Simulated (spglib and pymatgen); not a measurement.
Space group Fm-3m (No. 225); a = b = c = 8.2279 Å, α = β = γ = 90.00°

```tsv
atom	site	symmetry	x	y	z
Rb	8c	-43m	0.2500	0.2500	0.2500
Li	4b	m-3m	0.5000	0.5000	0.5000
Al	4a	m-3m	0.0000	0.0000	0.0000
F	24e	4m.m	0.0000	0.0000	0.2258
```

Decompose the zone-centre vibrations into irreducible representations and say which are IR or Raman active.

Point group m-3m, 10 atoms in the primitive cell, 30 modes. Γ = A1g + Eg + T1g + 2T2g + 5T1u + T2u. Acoustic: T1u. IR active: 4T1u. Raman active: A1g + Eg + 2T2g. Silent: T1g + T2u. (Labels as in phonopy's character tables, standard setting.)

Structure: Materials Project mp-1113747, relaxed with DFT. (spglib and pymatgen; tolerance 0.01 Å.)
